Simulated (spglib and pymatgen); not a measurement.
Space group P6₃/m (No. 176); a = 9.423 Å, b = 9.423 Å, c = 4.431 Å, α = 90.00°, β = 90.00°, γ = 120.00°

| atom | site | symmetry | x | y | z |
|---|---|---|---|---|---|
| Cs | 2d | -6.. | 0.6667 | 0.3333 | 0.2500 |
| Mo | 6h | m.. | 0.1720 | 0.1492 | 0.2500 |
| S | 6h | m.. | 0.0452 | 0.3258 | 0.2500 |

In the conventional cell, repeated periodically, the S atom at (0.0452, 0.3258, 0.2500) of the first cell is replaced by Sc; no atom relaxes.

Task: What space group results, and how do the sites split?

Result: Monoclinic, point group m (order 2, from 12), Pearson symbol mP14. Sites in one of the equivalent settings:

Space group Pm (No. 6); a = 9.4229 Å, b = 4.4310 Å, c = 9.4229 Å, α = 90.00°, β = 120.00°, γ = 90.00°

```
atom  site  symmetry       x       y       z
----  ----  --------  ------  ------  ------
Cs      1a         m  0.3333  0.0000  0.6667
Cs      1b         m  0.6667  0.5000  0.3333
Mo      1a         m  0.1492  0.0000  0.9772
Mo      1b         m  0.8508  0.5000  0.0228
Mo      1b         m  0.1720  0.5000  0.1492
Mo      1a         m  0.8280  0.0000  0.8508
Mo      1a         m  0.0228  0.0000  0.1720
Mo      1b         m  0.9772  0.5000  0.8280
S       1a         m  0.3258  0.0000  0.2806
S       1b         m  0.6742  0.5000  0.7194
Sc      1b         m  0.0452  0.5000  0.3258
S       1a         m  0.9548  0.0000  0.6742
S       1a         m  0.7194  0.0000  0.0452
S       1b         m  0.2806  0.5000  0.9548
```

Coordinates from mp-561682 of the Materials Project (computed, not measured). Analysis: spglib and pymatgen, 0.01 Å.
